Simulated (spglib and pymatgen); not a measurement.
## Na₃H₆Rh in Pnma

```cif
data_H24Na12Rh4
_chemical_formula_sum 'Na12 H24 Rh4'
_space_group_name_H-M_alt 'Pnma'
_space_group_IT_number 62
_space_group_name_Hall '-P 2ac 2n'
_cell_length_a 9.25612
_cell_length_b 5.18698
_cell_length_c 9.49469
_cell_angle_alpha 90.000
_cell_angle_beta 90.000
_cell_angle_gamma 90.000
loop_
_atom_site_label
_atom_site_type_symbol
_atom_site_symmetry_multiplicity
_atom_site_Wyckoff_symbol
_atom_site_fract_x
_atom_site_fract_y
_atom_site_fract_z
_atom_site_occupancy
Na1 Na 4 c 0.21980 0.25000 0.25040 1
Na2 Na 4 c 0.10260 0.75000 0.03390 1
Na3 Na 4 c 0.04430 0.25000 0.62720 1
H1 H 4 c 0.18700 0.75000 0.25090 1
H2 H 4 c 0.12560 0.25000 0.04600 1
H3 H 8 d 0.10970 0.03040 0.83750 1
H4 H 8 d 0.16950 0.52180 0.46500 1
Rh1 Rh 4 c 0.22180 0.25000 0.90050 1
```

### Question
How many optical modes are there at Γ, of which symmetry, and which show in IR and Raman spectra?

### Answer
Point group mmm, 40 atoms in the primitive cell, 120 modes. Γ = 18Ag + 12B1g + 18B2g + 12B3g + 12Au + 18B1u + 12B2u + 18B3u. Acoustic: B1u + B2u + B3u. IR active: 17B1u + 11B2u + 17B3u. Raman active: 18Ag + 12B1g + 18B2g + 12B3g. Silent: 12Au. (Labels as in phonopy's character tables, standard setting.)

### Question
Which tensor components does the point group allow?

### Answer
Point group: mmm
Centre of inversion: yes
Chiral (Sohncke) group: no
Spontaneous polarisation: forbidden
Dielectric tensor: 3 independent; non-zero ε11, ε22, ε33
Piezoelectric tensor: all zero
Elastic tensor: 9 independent; non-zero C11, C12, C13, C22, C23, C33, C44, C55, C66

(Cartesian frame: a along x, b in the xy plane; Voigt indices.)

The structure is the DFT-relaxed one (GGA, GGA+U or r2SCAN) of Materials Project entry mp-24747. Analysis: spglib and pymatgen, 0.01 Å.
